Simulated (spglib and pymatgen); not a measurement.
Space group P6₃/mmc (No. 194); a = b = 6.713 Å, c = 11.998 Å, α = β = 90.00°, γ = 120.00°

```tsv
atom	site	symmetry	x	y	z
Nb	2b	-6m2	0.0000	0.0000	0.2500
Nb	6h	mm2	0.5071	0.0142	0.2500
Ni	2a	-3m.	0.0000	0.0000	0.0000
S	4f	3m.	0.6667	0.3333	0.1160
S	12k	.m.	0.1667	0.3334	0.1203
```

Task: List all atoms of the conventional cell.

Result: 26 atoms, in fractional coordinates:

```
atom       x       y       z
----  ------  ------  ------
Nb    0.0000  0.0000  0.2500
Nb    0.0000  0.0000  0.7500
Nb    0.0142  0.5071  0.7500
Nb    0.4929  0.5071  0.7500
Nb    0.4929  0.9858  0.7500
Nb    0.5071  0.0142  0.2500
Nb    0.5071  0.4929  0.2500
Nb    0.9858  0.4929  0.2500
Ni    0.0000  0.0000  0.0000
Ni    0.0000  0.0000  0.5000
S     0.3333  0.6667  0.6160
S     0.3333  0.6667  0.8840
S     0.6667  0.3333  0.1160
S     0.6667  0.3333  0.3840
S     0.1667  0.3333  0.1203
S     0.1667  0.3333  0.3797
S     0.1667  0.8333  0.1203
S     0.1667  0.8333  0.3797
S     0.3333  0.1667  0.6203
S     0.3333  0.1667  0.8797
S     0.6667  0.8333  0.1203
S     0.6667  0.8333  0.3797
S     0.8333  0.1667  0.6203
S     0.8333  0.1667  0.8797
S     0.8333  0.6667  0.6203
S     0.8333  0.6667  0.8797
```

The structure is the DFT-relaxed one (GGA, GGA+U or r2SCAN) of Materials Project entry mp-1192540. (spglib and pymatgen; tolerance 0.01 Å.)
